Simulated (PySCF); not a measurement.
All values below come from PBE-D3(BJ)/def2-TZVP // r2SCAN-D4/def2-SVP (PySCF 2.14.0). Gas-phase values, no solvent. 

Reference species: [W(F)6] (neutral, multiplicity 1).

```
Quantity                                                        Value
------------------------------------------------------------  -------
charge on the central atom (Mulliken)                          1.54 e
coordination number                                                 6
mean distance from the central atom to its bonded neighbours  1.848 Å
```

After one change: the charge on the central atom (Mulliken) falls by 0.48 e; the coordination number hardly moves; the mean distance from the central atom to its bonded neighbours rises by 0.216 Å.

Name the change that produced these shifts. The new species is one of these.
(A) [W(F)5(CH3)]
(B) [W(F)2(CH3)4]
(C) [W(F)(CH3)5]
(D) [W(F)3(CH3)3]

B, [W(F)2(CH3)4]
